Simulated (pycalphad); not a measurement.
Freezing of Sn-Zn alloys with rising Zn

All values are pycalphad results on the COST 507 light-alloy database (1999) (1 atm), not direct measurements. The database dates from 1999; later assessments differ in places, in temperatures and in the compounds included. Amounts are mole fractions of atoms.

Scheil-Gulliver runs (no diffusion in the solid, steps of 2 K) beside full equilibrium.

| alloy | liquidus (K) | Scheil, half solid (K) | Scheil, 80 % solid (K) | Scheil, invariant end (K) | liquid left at that end | equilibrium solidus (K) |
|---|---|---|---|---|---|---|
| Sn-16.44Zn (wt.%) | 535 | at the invariant end | at the invariant end | 472 | 0.85 | 472 |
| Sn-22.95Zn (wt.%) | 567 | at the invariant end | at the invariant end | 472 | 0.75 | 472 |
| Sn-37.98Zn (wt.%) | 614 | at the invariant end | at the invariant end | 472 | 0.55 | 472 |
| Sn-56.47Zn (wt.%) | 638 | 584 | at the invariant end | 472 | 0.34 | 472 |
